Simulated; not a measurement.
# Lattice dynamics of RbHPd (built on the sites of a database entry of LiHPd), part 3 of 3

Wanted: phonon frequencies of RbHPd (built on the sites of a database entry of LiHPd) and what follows from them.

DFT PBEsol, scalar-relativistic, plane waves, PAW.

So far. Step 4 (Relaxing to small forces for the phonons): The forces vanish by symmetry and the pressure is 0.005 GPa, within the tolerances set. The cell now holds 15.98 Å³/atom. Step 5 (Modes at Γ): Before it was imposed, the acoustic sum rule was missed by 7.4e-5 eV/Å². Small misses are needed for a sound result but don't prove that mesh and cutoff are converged. The lowest optical mode is imaginary, 525.8i cm⁻¹, so the energy falls along it. The relaxed cell has a = 2.969, c = 5.438 Å (conventional setting).

The structure was built from a prototype and need not be the compound's stable phase.

## 6. Response at finite wavevector

Stability and thermal properties need the whole zone. Linear response on a 4×4×2 q mesh gives force constants as far as a supercell of that size would.

File input.yaml:

```yaml
crystal:
  lattice:
    - [2.9691684273, 0.0, 0.0]
    - [0.0, 2.9691684273, 0.0]
    - [0.0, 0.0, 5.4384714041]
  atoms:
    - { symbol: Rb, position: [0.5, 0.5, 0.5] }
    - { symbol: H, position: [0.5, 0.5, 0.0] }
    - { symbol: Pd, position: [0.0, 0.0, 0.0] }
kpoints:
  mp_grid: { grid: [16, 16, 8] }
hamiltonian:
  xc: pbesol
scf:
  occupations: { method: methfessel_paxton, width: 0.2 }
output:
  eigenvalues: true
phonons:
  method: dfpt
  qmesh: [4, 4, 2]
  temperatures: { t_max: 1000, t_step: 50 }
  qpath:
    path:
      - [[0.0, 0.0, 0.0], [0.0, 0.5, 0.0], [0.5, 0.5, 0.0], [0.0, 0.0, 0.0], [0.0, 0.0, 0.5], [0.0, 0.5, 0.5], [0.5, 0.5, 0.5], [0.0, 0.0, 0.5]]
      - [[0.0, 0.5, 0.0], [0.0, 0.5, 0.5]]
      - [[0.5, 0.5, 0.0], [0.5, 0.5, 0.5]]
    npoints: 10
```

Started as:

```sh
$ dft run input.yaml --threads 8 --pin off --max-ram 14336MiB --backend cpu --events-out ev --progress --plain --runs-dir out
```

Numbers of over 12 decimals in the logs are rounded to 6 here.

The log of the run:

```text
[...]
Crystal: 3 atoms, lattice volume = 47.945 Å³
Basis set: ecut = 420 eV, 927 PW (Γ), exchange–correlation on 40×40×80 points (8 copies of the dense FFT grid, shifted against one another)
Bands: 18, of which v1, the nominal top of the filled ones, is band 14 counted from 1 (13 counted from 0)
Symmetry: 16 space group operations
k-points: 225 of 2048
[...]
SCF iter   1: F=—  HF=-10138.951548 eV  |F-HF|=—  |Δ(HF+E_count)|=         —  Δρ=8.35e-3  dr2=5.09e-2  ethr=1.77e-3  ⟨swp⟩=5.3  Hψ=20746  notcnv=0
[...]
SCF iter  10: F=-10138.941187 eV  HF=-10138.941187 eV  |F-HF|=3.64e-12  |Δ(HF+E_count)|=  1.82e-11  S|Δr|=    0.00e0  Δρ=7.64e-8  dr2=3.04e-12  ethr=1.00e-12  ⟨swp⟩=6.0  Hψ=17986  notcnv=0
[...]
SCF 1 converged in 10 iterations: F = -10138.941187 eV  dr2 = 3.04e-12
[...]
SCF iter   6: F=-10138.941187 eV  HF=-10138.941187 eV  |F-HF|=5.46e-12  |Δ(HF+E_count)|=    0.00e0  S|Δr|=    0.00e0  Δρ=1.31e-7  dr2=7.60e-12  ethr=1.00e-12  ⟨swp⟩=2.1  Hψ=6377  notcnv=0
SCF 2 converged in 6 iterations: F = -10138.941187 eV  dr2 = 7.60e-12
phonons: the bands overlap, so this run is a metal and interpolates without the dipole-dipole term. If the crystal is really an insulator or semiconductor, its LO-TO splitting is missing
NSCF: frozen V_eff on 225 k-points
WARN: eigensolver did not converge (k=30): 1 band(s) unlocked after 20 sweeps at ethr=1.15e-12 eV (storage-precision floor; scheduled 1.00e-12 eV) (lowest unlocked band 17, counted from 0; max residual 5.19e-5 eV among the unlocked bands, 5.19e-5 eV over every band; other slots of this pass that fall short are told together in one closing line; warning suppressed until the next SCF loop or pass starts)
WARN: eigensolver did not converge in 7 slots of this pass, the one above among them; of largest residual over every band (k=213): 1 band(s) unlocked (lowest unlocked band 17, counted from 0; max residual 9.42e-5 eV among the unlocked bands, 9.42e-5 eV over every band); of lowest unlocked band (k=30): band 17
[...]
DFPT response loops at q = (0, 0, 0) (fractional): preconditioner auto → Kerker (q_TF=auto, 2.494 Å⁻¹) (partly filled bands, converged f_vac=0.000); β = 1.00, the filter's whole step (`scf.mixing.beta` (0.50) is not read by the response loops under this deck's `scf.mixing.preconditioner`; to damp them name `kerker` or `kerker_dos`, under which they read `scf.mixing.beta`, and type it under 1.00, their step now; both keys bind the ground state too); Broyden in place of MSR1
[...]
SCF converged after 10 iterations
[...]
Free energy (F): -10138.941187 eV
[...]
Internal energy: -10138.941610 eV  (E = F + TS)
E sigma→0 (E₀):  -10138.941293 eV
Entropy (-TS):   0.000423 eV (0.141 meV/atom)
Fermi energy:    12.362569 eV
[...]
--- Band table (eV; the first three rows and the last of 225) ---
  k-point 0: bands = [... 10 lower, 8.7844, 10.1629, 10.1629, 10.6128, 13.5800, 14.2876, 14.7055, 19.5950]
  k-point 1: bands = [... 10 lower, 8.8545, 10.1707, 10.1707, 10.6129, 13.1214, 14.4206, 14.6916, 19.4947]
  k-point 2: bands = [... 10 lower, 9.0733, 10.1896, 10.1896, 10.6131, 12.2438, 14.4817, 14.6584, 19.3105]
  k-point 224: bands = [... 10 lower, 9.1585, 9.8723, 11.3183, 11.3797, 13.6099, 13.6099, 15.8792, 17.8141]
--- Phonons (Γ-DFPT): 6 representative perturbations + reference (Σ response iterations 20) ---
  ASR residual: 7.577e-5 → 0.000e0 eV/Å²; symmetrization residual: 2.635e-7 eV/Å²
  ASR residual per site (eV/Å²): 5.08e-5 2.45e-5 7.58e-5
  Γ frequencies (cm⁻¹): -525.81 -525.81 0.00 0.00 0.00 49.07 49.07 123.04 957.90
--- Phonons (arbitrary-q DFPT): 12 irreducible q on the 4×4×2 mesh ---
  q = [0.0000, 0.0000, 0.0000] (star 1, of the zone-centre solve; hermiticity 1.45e-7, symmetrization 6.00e-12): -525.81 -525.81 -0.00 -0.00 0.00 49.07 49.07 123.04 957.90
  q = [0.0000, 0.0000, -0.5000] (star 1, 6 solved perturbations in 1890 linear systems a pass and spin channel, the states on 405 of 2048 k-point pairs; hermiticity 1.86e-7, symmetrization 9.62e-13): -525.27 -525.27 30.57 30.57 32.28 32.28 92.90 119.56 951.84
  q = [0.0000, 0.2500, 0.0000] (star 4, 9 solved perturbations on 720 of 2048 k-point pairs; hermiticity 3.06e-7, symmetrization 6.51e-14): -566.73 -298.34 12.25 32.21 45.13 115.17 115.33 144.96 931.73
[...]
sum rule: each row above includes the acoustic sum rule's correction from the zone centre's row sums; it moved no ω² by more than (2.57 cm⁻¹)²
  mesh force constants: q→R imaginary residual 1.61e-18; ASR residual 7.577e-5 → 0.000e0 eV/Å²; symmetrization residual 2.665e-15 eV/Å²
  interpolated dispersion: 93 rows × 9 modes
  density of states and harmonic sums: on the 24×24×12 q-mesh, interpolated from the force constants of a 4×4×2 supercell (no non-analytic term)
  largest difference from the sums on the solved wave vectors: F 3.34e-2 eV, S 3.36e-5 and C_V 3.44e-6 eV/K
  zero-point energy: 0.103358 eV/cell   skipped modes (ω ≤ 0): 1276, of them read as no rigid motion or as one in doubt: 1273 (1.999e0 modes/cell left out, lowest -614.87 cm⁻¹)   left out of the sums: 2.22e-1 of the cell's modes: C_V's classical limit lies that fraction below 3 k_B per atom; for a crystal, a wire or a layer, F and S can be off by more, and a phonons.interpolated_qmesh denser along its periods is the remedy for the sampling
```

The job ended after 7.3 min (8 threads of Intel Xeon Platinum 8259CL at 2.50GHz (Skylake/Cascade Lake), shared host; peak memory 2.6 GiB; 54 min of CPU time).

Numbers from this step:

```yaml
sum_rule_residual_before_enforcement: 7.58e-5 eV/Å²
lowest_frequency_on_the_path: -614.9 cm⁻¹
highest_frequency_on_the_path_or_at_a_solved_wavevector: 957.9 cm⁻¹
lowest_mode_on_the_q_mesh_acoustic_modes_at_gamma_apart: -614.9 cm⁻¹
```

Frequencies (cm⁻¹) solved at each irreducible wavevector; negative means imaginary. Frequencies by wavevector, by row:

| q in reciprocal lattice units | star | mode 1 | mode 2 | mode 3 | mode 4 | mode 5 | mode 6 | mode 7 | mode 8 | mode 9 |
| --- | --- | --- | --- | --- | --- | --- | --- | --- | --- | --- |
| 0 0 0 | 1 | -525.8 | -525.8 | 0 | 0 | 0 | 49.1 | 49.1 | 123 | 957.9 |
| 0 0 -0.5 | 1 | -525.3 | -525.3 | 30.6 | 30.6 | 32.3 | 32.3 | 92.9 | 119.6 | 951.8 |
| 0 0.25 0 | 4 | -566.7 | -298.3 | 12.2 | 32.2 | 45.1 | 115.2 | 115.3 | 145 | 931.7 |
| 0 0.25 -0.5 | 4 | -566.8 | -301.6 | 29.7 | 34.2 | 82.2 | 98.8 | 125.1 | 142.8 | 932 |
| 0 -0.5 0 | 2 | -614.9 | 19.5 | 39.5 | 47.7 | 112.1 | 124.1 | 200.5 | 371.3 | 906.3 |
| 0 -0.5 -0.5 | 2 | -614.2 | 21.1 | 37 | 67.5 | 111.4 | 128.6 | 203.6 | 365.4 | 908.6 |
| 0.25 0.25 0 | 4 | -438.6 | -249.3 | 29.6 | 89.1 | 113.9 | 137.7 | 145.5 | 151.9 | 920.7 |
| 0.25 0.25 -0.5 | 4 | -437.9 | -249.4 | 64.2 | 100 | 106.8 | 137.3 | 145.2 | 150.3 | 923.5 |
| 0.25 -0.5 0 | 4 | -321.8 | -48.7 | 15.2 | 120 | 134.5 | 142.3 | 199.4 | 338.8 | 912.2 |
| 0.25 -0.5 -0.5 | 4 | -319.6 | -47.1 | 55.8 | 118.8 | 137.9 | 139.9 | 198 | 335.9 | 917.3 |
| -0.5 -0.5 0 | 1 | -56 | -56 | -43.8 | 131.2 | 195.6 | 195.6 | 259.2 | 259.2 | 911.4 |
| -0.5 -0.5 -0.5 | 1 | -52.4 | -52.4 | 35.2 | 132 | 193.9 | 193.9 | 257.7 | 257.7 | 915.4 |

Interpolated from a 4×4×2 q mesh. The phonon branches at the labelled points (cm⁻¹):

| point | branch 1 | branch 2 | branch 3 | branch 4 | branch 5 | branch 6 | branch 7 | branch 8 | branch 9 |
| --- | --- | --- | --- | --- | --- | --- | --- | --- | --- |
| Γ | -526 | -526 | 0 | 0 | 0 | 49 | 49 | 123 | 958 |
| halfway | -567 | -298 | 12 | 32 | 45 | 115 | 115 | 145 | 932 |
| X | -615 | 20 | 40 | 48 | 112 | 124 | 200 | 371 | 906 |
| halfway | -322 | -49 | 15 | 120 | 134 | 142 | 199 | 339 | 912 |
| M | -56 | -56 | -44 | 131 | 196 | 196 | 259 | 259 | 911 |
| halfway | -439 | -249 | 30 | 89 | 114 | 138 | 146 | 152 | 921 |
| Γ | -526 | -526 | 0 | 0 | 0 | 49 | 49 | 123 | 958 |
| halfway | -526 | -526 | 16 | 16 | 44 | 44 | 63 | 123 | 955 |
| Z | -525 | -525 | 31 | 31 | 32 | 32 | 93 | 120 | 952 |
| halfway | -567 | -302 | 30 | 34 | 82 | 99 | 125 | 143 | 932 |
| R | -614 | 21 | 37 | 68 | 111 | 129 | 204 | 365 | 909 |
| halfway | -320 | -47 | 56 | 119 | 138 | 140 | 198 | 336 | 917 |
| A | -52 | -52 | 35 | 132 | 194 | 194 | 258 | 258 | 915 |
| halfway | -438 | -249 | 64 | 100 | 107 | 137 | 145 | 150 | 924 |
| Z | -525 | -525 | 31 | 31 | 32 | 32 | 93 | 120 | 952 |
| jump to X | -615 | 20 | 40 | 48 | 112 | 124 | 200 | 371 | 906 |
| halfway | -614 | 20 | 38 | 59 | 112 | 126 | 202 | 368 | 908 |
| R | -614 | 21 | 37 | 68 | 111 | 129 | 204 | 365 | 909 |
| jump to M | -56 | -56 | -44 | 131 | 196 | 196 | 259 | 259 | 911 |
| halfway | -54 | -54 | -18 | 132 | 195 | 195 | 258 | 258 | 913 |
| A | -52 | -52 | 35 | 132 | 194 | 194 | 258 | 258 | 915 |

The phonon branches as a text plot (rows in cm⁻¹):

```
    925 |********************************************************
    860 |
    794 |
    729 |
    663 |
    597 |
    532 |
    466 |
    401 |      **                                         **
    335 |     *  ***                    ******              **
    270 |           ******                    ******          ***
    204 |    *************             **************     *******
    139 |****************************** *************************
     73 |*********        *********************   ************
      8 |***********     ******************    ***      ****** **
    -58 |        ********                  ********           ***
   -123 |           *   **                    *   **
   -189 |                                    *      *
   -254 |          *     **                        * *
   -320 |   *              *          *             * *
   -386 |  *      *                         *
   -451 |                 * **       *               * *
   -517 |**      *         ***********     *          ****
   -582 |  ******                     *****               ****
         Γ     X      M        Γ   Z     R      A       Z|X R|M A
```

Tetrahedra on a 24×24×12 mesh, mean over bins of 20 cm-1. Interpolated from a 4×4×2 q mesh. Phonon density of states against wavenumber; read off at these points:

| wavenumber (cm⁻¹) | phonon density of states (1/cm⁻¹/cell) |
| --- | --- |
| -610 | 0.00185 |
| -530 | 0.0092 |
| -450 | 0.00271 |
| -390 | 0.00228 |
| -310 | 0.00197 |
| -230 | 0.00184 |
| -150 | 0.00212 |
| -90 | 0.00396 |
| -50 | 0.0101 |
| -10 | 0.00256 |
| 50 | 0.0411 |
| 70 | 0.0259 |
| 110 | 0.0571 |
| 150 | 0.0151 |
| 190 | 0.0278 |
| 210 | 0.0058 |
| 290 | 0.00566 |
| 370 | 0.00147 |
| 450 | 0 |
| 510 | 0 |
| 590 | 0 |
| 670 | 0 |
| 750 | 0 |
| 810 | 0 |
| 890 | 0 |
| 910 | 0.0293 |
| 970 | 0 |

The partial phonon density of states has structure finer than the step of the table below, so its rows give means over 50 cm⁻¹, whole bins alone (the curve runs from -624 to 997 cm⁻¹). Peaks (cm⁻¹: height): H -542.6: 0.00722, 262.7: 0.00531, 915.1: 0.0252; Pd -53.3: 0.00767, 120.0: 0.0353; Rb 48.6: 0.0241, 120.0: 0.0139, 191.3: 0.0192.

Phonopy on the run's constants, 19x19x11 mesh, Gaussian sigma 11.6 cm-1. Interpolated from a 4×4×2 q mesh. The partial phonon density of states by wavenumber; means over each step; values in 1/cm⁻¹/cell:

| wavenumber (cm⁻¹) | H | Pd | Rb |
| --- | --- | --- | --- |
| -550 | 0.00586 | 2.5e-5 | 0 |
| -500 | 0.00477 | 2.7e-5 | 0 |
| -450 | 0.00247 | 2.7e-5 | 0 |
| -400 | 0.00230 | 4.7e-5 | 0 |
| -350 | 0.00188 | 7.2e-5 | 0 |
| -300 | 0.00190 | 1.6e-4 | 3.6e-6 |
| -250 | 0.00150 | 2.2e-4 | 2.5e-6 |
| -200 | 0.00105 | 4.4e-4 | 1.2e-6 |
| -150 | 0.00142 | 0.00121 | 1.8e-5 |
| -100 | 8.1e-4 | 0.00260 | 1.1e-5 |
| -50 | 6.5e-4 | 0.00583 | 6.0e-4 |
| 0 | 4.7e-5 | 0.00315 | 0.00354 |
| 50 | 1.3e-4 | 0.0103 | 0.0193 |
| 100 | 3.4e-4 | 0.0235 | 0.0128 |
| 150 | 9.1e-4 | 0.00961 | 0.0117 |
| 200 | 0.00135 | 0.00142 | 0.0118 |
| 250 | 0.00335 | 7.7e-4 | 1.5e-4 |
| 300 | 0.00361 | 4.5e-4 | 1.6e-5 |
| 350 | 0.00299 | 1.0e-4 | 2.2e-5 |
| 400 | 2.1e-4 | 2.0e-6 | 1.0e-6 |
| 450 | 0 | 0 | 0 |
| 500 | 0 | 0 | 0 |
| 550 | 0 | 0 | 0 |
| 600 | 0 | 0 | 0 |
| 650 | 0 | 0 | 0 |
| 700 | 0 | 0 | 0 |
| 750 | 0 | 0 | 0 |
| 800 | 0 | 0 | 0 |
| 850 | 1.4e-5 | 0 | 0 |
| 900 | 0.0118 | 6.0e-6 | 2.2e-5 |
| 950 | 0.00807 | 1.2e-5 | 1.3e-5 |

Symmetry leaves 12 wavevectors to solve. The lowest mode among them, the acoustic zeros apart, lies at q = (0, -0.5, 0) and is imaginary, 614.9i cm⁻¹, so the energy falls along it.

## 7. Another isotope, element H, natural mass 1.008 amu

An isotope changes the mass and not the force constants, so no new electronic calculation is needed; the shifts show which modes move this element.

The same force constants with the mass of H changed from 1.008 to 2.014 u (phonopy, no LO-TO term). Both lists are sorted by frequency; levels can cross, so a row need not hold one and the same mode. Modes under 3 cm⁻¹ are left out. Isotope shifts, by row:

| q | rank | natural mass (cm⁻¹) | changed mass (cm⁻¹) |
| --- | --- | --- | --- |
| 0 0 0 | 1 | -525.8 | -373.2 |
| 0 0 0 | 2 | -525.8 | -373.2 |
| 0 0 0 | 6 | 49.07 | 49.03 |
| 0 0 0 | 7 | 49.07 | 49.03 |
| 0 0 0 | 8 | 123 | 123 |
| 0 0 0 | 9 | 957.9 | 679.4 |
| 0 0 -0.5 | 1 | -525.3 | -372.7 |
| 0 0 -0.5 | 2 | -525.3 | -372.7 |
| 0 0 -0.5 | 3 | 30.57 | 30.57 |
| 0 0 -0.5 | 4 | 30.57 | 30.57 |
| 0 0 -0.5 | 5 | 32.28 | 32.19 |
| 0 0 -0.5 | 6 | 32.28 | 32.19 |
| 0 0 -0.5 | 7 | 92.9 | 92.78 |
| 0 0 -0.5 | 8 | 119.6 | 119.6 |
| 0 0 -0.5 | 9 | 951.8 | 674.2 |
| 0 0.25 0 | 1 | -566.7 | -401.9 |
| 0 0.25 0 | 2 | -298.3 | -217.5 |
| 0 0.25 0 | 3 | 12.25 | 12.22 |
| 0 0.25 0 | 4 | 32.21 | 32.13 |
| 0 0.25 0 | 5 | 45.13 | 45.1 |
| 0 0.25 0 | 6 | 115.2 | 112.2 |
| 0 0.25 0 | 7 | 115.3 | 115.2 |
| 0 0.25 0 | 8 | 145 | 144.6 |
| 0 0.25 0 | 9 | 931.7 | 660.8 |
| 0 0.25 -0.5 | 1 | -566.8 | -401.9 |
| 0 0.25 -0.5 | 2 | -301.6 | -219.7 |
| 0 0.25 -0.5 | 3 | 29.68 | 29.68 |
| 0 0.25 -0.5 | 4 | 34.18 | 34.1 |
| 0 0.25 -0.5 | 5 | 82.18 | 81.89 |
| 0 0.25 -0.5 | 6 | 98.78 | 98.7 |
| 0 0.25 -0.5 | 7 | 125.1 | 122 |
| 0 0.25 -0.5 | 8 | 142.8 | 142.8 |
| 0 0.25 -0.5 | 9 | 932 | 659.9 |

A mode of this element alone would shift by -29.26 %. The highest zone-centre frequency without the field goes from 957.9 to 679.4 cm⁻¹ (-29.1 %).

## 8. Another isotope, element Pd, natural mass 106.42 amu

The same for Pd, from 106.42 to 109.91 u.

A mode of this element alone would shift by -1.60 %. The highest zone-centre frequency without the field goes from 957.9 to 957.9 cm⁻¹ (-0.0 %).

## 9. Outcome

| Item | Value |
| --- | --- |
| space group after relaxation (within 0.01 Å) | P4/mmm |
| volume per atom | 16.0 Å³ |
| electronic character | no gap on this mesh |
| highest optical mode at the zone centre (no LO-TO term) | 958 cm⁻¹ |
| lowest optical zone-centre mode | -526 cm⁻¹ |
| lowest mode on the q mesh (acoustic modes at Γ apart) | -615 cm⁻¹ |
| highest frequency on the path or at a solved wavevector | 958 cm⁻¹ |
| imaginary modes on the 4×4×2 q mesh | yes |

In words: Modes are clearly imaginary (beyond 10i cm⁻¹) at 12 of the 12 irreducible wavevectors, most at q = (0, -0.5, 0) (614.9i cm⁻¹), so this structure is not a minimum of the energy. The optical modes at Γ span -526 to 958 cm⁻¹ (negative means imaginary). The highest mode in this list at Γ, 957.9 cm⁻¹, is mostly motion of H (99 % of the kinetic energy). With no gap, or one that is small against the smearing, the frequencies hang on the k mesh and the smearing, most of all near Kohn anomalies. A phonon run warned that its eigensolver left some bands unconverged in a pass. The starting cell was built on a prototype and not taken from a measurement, so the phase need not exist. These are harmonic frequencies at zero temperature: anharmonic shifts, linewidths and thermal expansion are left out.

[Logs are printed without paths, hosts, clocks, repeated set-up lines and the standing remarks that a program may print on its own settings, such as how far it seeks lower states.]

[Hosts, paths, dates, database ids (printed as entryN), source tags and the programs' standing remarks are cut or masked in the printed files.]
